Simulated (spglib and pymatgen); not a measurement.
```
CELL_PARAMETERS angstrom
      1.79333     1.03538     8.51431
     -1.79333     1.03538     8.51431
      0.00000    -2.07076     8.51431
ATOMIC_POSITIONS crystal
  Dy 0.00000 0.00000 0.00000
  Dy 0.22203 0.22203 0.22203
  Dy 0.77797 0.77797 0.77797
```

Question: Write the same structure as an XYZ file.

Answer: 
```xyz
3
Lattice="1.7933 1.0354 8.5143 -1.7933 1.0354 8.5143 0.0000 -2.0708 8.5143" Properties=species:S:1:pos:R:3 pbc="T T T"
Dy     1.7933     1.0354     8.5143
Dy     0.0000     0.0000     5.6713
Dy     0.0000     0.0000    19.8716
```

Structure: Materials Project mp-10658, relaxed with DFT. Analysis: spglib and pymatgen, 0.01 Å.
